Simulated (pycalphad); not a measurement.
Computed with pycalphad from the COST 507 light-alloy database (1999), at 1 atm. These are 1990s assessments: newer ones move some temperatures and phases. Amounts are mole fractions of atoms.

Problem. Give the equilibrium state of Al-12.56Zn-9.528Sn (wt.%) at 375 K.

Solution. fcc, fraction 0.931, with 4.4 Zn, <0.01 Sn wt.%; hcp (Zn), fraction 0.043, with 99.94 Zn, 0.01 Sn wt.%; bct (Sn), fraction 0.026, with 0.17 Zn, 99.80 Sn wt.%.

Problem. Give the equilibrium state of Al-12.56Zn-9.528Sn (wt.%) at 650 K.

Solution. fcc, fraction 0.964, with 12.5 Zn, 0.13 Sn wt.%; liquid, fraction 0.036, with 13.2 Zn, 84.0 Sn wt.%.
